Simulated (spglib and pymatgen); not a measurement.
## LiGeSbTe₃: one structure

LiGeSbTe₃: trigonal, a = 4.2912 Å, b = 4.2912 Å, c = 10.6992 Å, α = 90.00°, β = 90.00°, γ = 120.00°.

Compute d for (3 -2 -1) and (2 1 -2) and their interplanar angle.

d(3 -2 -1) = 1.393 Å, d(2 1 -2) = 1.359 Å, angle between normals 59.2°; both lie in the zone [547].

Compute d for (2 3 -1) and (-1 2 1) and their interplanar angle.

d(2 3 -1) = 0.850 Å, d(-1 2 1) = 2.104 Å, angle between normals 55.5°; both lie in the zone [5 -1 7].

Give the spacings of the planes (-1 3 3) and (223) and the angle between them.

d(-1 3 3) = 1.307 Å, d(223) = 1.027 Å, angle between normals 46.5°; both lie in the zone [3 9 -8].

Coordinates from mp-1222311 of the Materials Project (computed, not measured). Worked out with spglib and pymatgen to 0.01 Å.
